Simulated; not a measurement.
## One base run on Ti₃N₂O₃ (Cmcm, 16 atoms in the cell) and variants with one or two settings moved

```xyz
16
Lattice="1.8729 -4.7744 0.0000 1.8729 4.7744 0.0000 0.0000 0.0000 9.6337" Properties=species:S:1:pos:R:3 pbc="T T T"
Ti     1.8729    -2.8721     7.2252
Ti     1.8729     2.8721     2.4084
Ti     1.8729    -3.4047     4.3036
Ti     1.8729     3.4047     5.3300
Ti     1.8729     3.4047     9.1205
Ti     1.8729    -3.4047     0.5132
N      1.8729    -1.8366     8.8912
N      1.8729     1.8366     0.7425
N      1.8729     1.8366     4.0744
N      1.8729    -1.8366     5.5593
O      1.8729    -2.4004     2.4084
O      1.8729     2.4004     7.2252
O      1.8729    -4.3446     5.9554
O      1.8729     4.3446     3.6782
O      1.8729     4.3446     1.1386
O      1.8729    -4.3446     8.4951
```

Base run A: PBE0, default PAW files made with PBE, self-consistent single point.

Its settings: basis.ecutwfc = 420 eV; kpoints.mp_grid.grid = 3 3 2; hamiltonian.xc = pbe0; hamiltonian.pseudopotentials = {kind: paw} (the program's default PAW files); scf.occupations.method = fixed.

The starting cell comes from a database of computed structures (which also holds hypothetical and non-ambient phases and stackings), without a prior relaxation at this level. Its lattice was rescaled by a random factor within 2.5 % of one. In the base run, with a pressure of about 12 GPa the cell is away from its equilibrium volume at this level. The program's pressure includes its estimate of the finite-basis (Pulay) stress. Another mesh or the band path of this cell gives a smaller gap, so this value is not converged in the mesh.

ΔF is the free energy per atom less that of run A. A dash stands where there is no value to compare (another energy zero or no entropy term, no result, no spin, no clean gap, or a mesh too coarse for one). Total energies depend on the potentials, the functional and any Hubbard or dispersion term, so they are compared only between runs that share all of them.

Run A gave: pressure (GPa) 11.95; largest force (eV/Å) 0.349; gap on the mesh (eV) 3.630; k-points 8.

Runs:
- B: hamiltonian.xc: pbe0 → pbesol [PBEsol]
- C: hamiltonian.xc: pbe0 → hse06 [HSE06]
- D: kpoints.mp_grid.shift: default → 0 0 0.5
- E: scf.convergence.dr2_threshold: default (1e-07 eV) → 1e-05 eV
- F: scf.mixing.algorithm: default (the program chose MSR1) → broyden; scf.mixing.beta: default → 0.05
- G: scf.exx.singularity: default → wigner_seitz
- H: scf.mixing.preconditioner: default (the program chose none) → kerker_dos
- I: scf.eigensolver.kind: default (the program chose davidson) → davidson

Q: What does run B change against A?

A: The pressure goes from 11.95 to 11.62 GPa, the largest force goes from 0.349 to 0.520 eV/Å and the gap on the mesh goes from 3.630 to 1.604 eV.

```json
[
 {"run": "A", "ΔF (meV/atom)": "0.00", "pressure (GPa)": "11.95", "largest force (eV/Å)": "0.349", "gap on the mesh (eV)": "3.630", "k-points": "8"},
 {"run": "B", "ΔF (meV/atom)": "–", "pressure (GPa)": "11.62", "largest force (eV/Å)": "0.520", "gap on the mesh (eV)": "1.604", "k-points": "8"},
 {"run": "C", "ΔF (meV/atom)": "–", "pressure (GPa)": "12.02", "largest force (eV/Å)": "0.353", "gap on the mesh (eV)": "2.902", "k-points": "8"},
 {"run": "D", "ΔF (meV/atom)": "-0.10", "pressure (GPa)": "11.95", "largest force (eV/Å)": "0.349", "gap on the mesh (eV)": "3.827", "k-points": "4"},
 {"run": "E", "ΔF (meV/atom)": "0.00", "pressure (GPa)": "11.95", "largest force (eV/Å)": "0.349", "gap on the mesh (eV)": "3.630", "k-points": "8"},
 {"run": "F", "ΔF (meV/atom)": "0.00", "pressure (GPa)": "11.95", "largest force (eV/Å)": "0.349", "gap on the mesh (eV)": "3.630", "k-points": "8"},
 {"run": "G", "ΔF (meV/atom)": "–", "pressure (GPa)": "11.95", "largest force (eV/Å)": "0.349", "gap on the mesh (eV)": "3.630", "k-points": "8"},
 {"run": "H", "ΔF (meV/atom)": "0.00", "pressure (GPa)": "11.95", "largest force (eV/Å)": "0.349", "gap on the mesh (eV)": "3.630", "k-points": "8"},
 {"run": "I", "ΔF (meV/atom)": "0.00", "pressure (GPa)": "11.95", "largest force (eV/Å)": "0.349", "gap on the mesh (eV)": "3.630", "k-points": "8"}
]
```

Keys are those of the program.
